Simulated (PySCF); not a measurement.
Gas-phase reaction: 3 SiHCl → H₃SiSiCl₃ + Si

Energies from PySCF, thermal terms from the rigid-rotor harmonic-oscillator model, ideal gas at 1 bar. † marks an energy on the PBE0/def2-TZVP geometry and frequencies; other levels use their own. CCSD(T) freezes the core. Open shells (unrestricted): Si (multiplicity 3); the rest are closed-shell singlets. Spin-orbit splitting is ignored; it lowers the true energy and changes the entropy of Si. B3LYP is the form with VWN-RPA correlation. SiHCl, H₃SiSiCl₃: computed as isolated molecules; such fragments, hydroxides, amides, oligomers or adducts are transient or little studied in the gas. CCSD(T) isn't extrapolated to the basis-set limit.

ωB97M-V/def2-TZVP† gives ΔH°(298 K) = -148 kJ.

Q: What do CCSD(T)/def2-SVP†, PBE/def2-SVP, B3LYP/def2-TZVP† give?

A: CCSD(T)/def2-SVP†: -181 kJ; PBE/def2-SVP: -165 kJ; B3LYP/def2-TZVP†: -135 kJ. For scale, ΔH°(298 K) is -148 kJ at this level, -189 kJ at ωB97X-V/def2-TZVP†, and runs from -234 to 10 kJ over the 19 levels computed.
